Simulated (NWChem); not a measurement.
# CH₅FO₂Si; SMILES OC[Si@H](O)F

```xyz
10

O      0.1457    -2.2062     0.0224
C     -0.7460    -1.1475    -0.2639
Si    -0.0131     0.4711     0.3240
O     -0.8128     1.7227    -0.3939
F      1.5353     0.4140    -0.1967
H      0.9952    -1.9875    -0.3783
H     -1.0067    -1.0791    -1.3405
H     -1.6924    -1.3589     0.2604
H      0.0710     0.6377     1.7995
H     -0.6359     2.6184    -0.0932
```
Atoms are numbered in this order, from 1.

All runs: NWChem. Geometry: optimised at PBE0/def2-SVP. Level: M06-2X/def2-SVP with SMD (1 M gas to 1 M solution), gas-phase geometry. Reactions with the solvent are ignored.

For solvent water:

```yaml
solvation free energy (kcal/mol): -8.7
cavity-dispersion-structure term (kcal/mol): 3.3
dipole in solution (D): 2.67
```

### Question
Estimate the same quantities for solvent acetone.

### Answer
solvation free energy (kcal/mol): -7.1
cavity-dispersion-structure term (kcal/mol): -1.0
dipole in solution (D): 2.50
